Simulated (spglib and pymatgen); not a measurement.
**NdZn in Pm-3m**

Space group Pm-3m (No. 221); a = b = c = 3.671 Å, α = β = γ = 90.00°

| atom | site | symmetry | x | y | z |
|---|---|---|---|---|---|
| Nd | 1a | m-3m | 0.0000 | 0.0000 | 0.0000 |
| Zn | 1b | m-3m | 0.5000 | 0.5000 | 0.5000 |

In a 2×2×2 supercell of the conventional cell, repeated periodically, the Zn atom at (0.5000, 0.5000, 0.5000) of the first cell is replaced by Sc; no atom relaxes.

Problem. Give the symmetry of the changed crystal and its independent sites.

Solution. Cubic, point group m-3m (order 48, from 48), Pearson symbol cP16. Sites in one of the equivalent settings:

Space group Pm-3m (No. 221); a = 7.342 Å, b = 7.342 Å, c = 7.342 Å, α = 90.00°, β = 90.00°, γ = 90.00°

```csv
atom,site,symmetry,x,y,z
Nd,8g,.3m,0.2500,0.2500,0.2500
Sc,1a,m-3m,0.0000,0.0000,0.0000
Zn,3d,4/mm.m,0.0000,0.0000,0.5000
Zn,3c,4/mm.m,0.0000,0.5000,0.5000
Zn,1b,m-3m,0.5000,0.5000,0.5000
```

The structure is the DFT-relaxed one (GGA, GGA+U or r2SCAN) of Materials Project entry mp-1053. (spglib and pymatgen; tolerance 0.01 Å.)
